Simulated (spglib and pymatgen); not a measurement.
## Cs$_{2}$NaErF$_{6}$ structure problem

Space group Fm-3m (No. 225); a = b = c = 9.1601 Å, α = β = γ = 90.00°

```json
[
 {"atom": "Cs", "site": "8c", "symmetry": "-43m", "x": "0.2500", "y": "0.2500", "z": "0.2500"},
 {"atom": "Na", "site": "4a", "symmetry": "m-3m", "x": "0.0000", "y": "0.0000", "z": "0.0000"},
 {"atom": "Er", "site": "4b", "symmetry": "m-3m", "x": "0.5000", "y": "0.5000", "z": "0.5000"},
 {"atom": "F", "site": "24e", "symmetry": "4m.m", "x": "0.0000", "y": "0.0000", "z": "0.2628"}
]
```

Task: Which lines does a powder of this crystal give with Co Kα radiation (λ = 1.79026 Å)?

Result: Simulated powder pattern, Co Kα, λ = 1.79026 Å (kinematic, ideal powder, no thermal factors, no anomalous dispersion; the 30 strongest lines at most, above 1 %, up to 2θ = 90°):

```tsv
2θ (°)	d (Å)	I/Imax (%)	hkl
19.49	5.289	29	(111)
32.09	3.239	100	(220)
37.82	2.762	15	(311)
39.57	2.644	7.7	(222)
46.02	2.290	36	(400)
50.42	2.101	5.9	(331)
57.20	1.870	41	(422)
61.03	1.763	6.4	(511)+(333)
67.12	1.619	22	(440)
70.64	1.548	6.2	(531)
76.35	1.448	19	(620)
79.70	1.397	2.0	(533)
80.81	1.381	2.1	(622)
85.22	1.322	7.8	(444)
88.51	1.283	3.8	(551)+(711)
```

The structure is the DFT-relaxed one (GGA, GGA+U or r2SCAN) of Materials Project entry mp-13816. By spglib and pymatgen, symprec 0.01 Å.
